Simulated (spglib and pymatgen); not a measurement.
Simulated powder pattern, Cu Kα1, λ = 1.54056 Å (kinematic, ideal powder, no thermal factors, no anomalous dispersion; the 14 strongest lines at most, above 1 %, up to 2θ = 90°):

| 2θ (°) | I/Imax (%) |
|---|---|
| 14.34 | 20 |
| 20.33 | 21 |
| 24.97 | 69 |
| 28.91 | 100 |
| 32.41 | 11 |
| 35.61 | 10 |
| 41.35 | 75 |
| 48.91 | 32 |
| 51.24 | 26 |
| 59.90 | 12 |
| 65.92 | 13 |
| 67.86 | 34 |
| 75.39 | 25 |
| 80.87 | 10 |

### Question
Which structure gives this pattern?
(A) Cs2KNdI6, Fm-3m (No. 225), a = b = c = 13.0055 Å, α = β = γ = 90.00°
(B) Cs2NdAgF6, Fm-3m (No. 225), a = b = c = 9.5723 Å, α = β = γ = 90.00°
(C) Cs2NdAgI6, Fm-3m (No. 225), a = b = c = 12.3423 Å, α = β = γ = 90.00°

### Answer
C, Cs2NdAgI6, Fm-3m (No. 225), a = b = c = 12.3423 Å, α = β = γ = 90.00°

Other candidates: Cs2NdAgF6, DFT-relaxed, Materials Project mp-1113229; Cs2KNdI6, DFT-relaxed, Materials Project mp-1113039.

The structure is the DFT-relaxed one (GGA, GGA+U or r2SCAN) of Materials Project entry mp-1113269. Analysis: spglib and pymatgen, 0.01 Å.
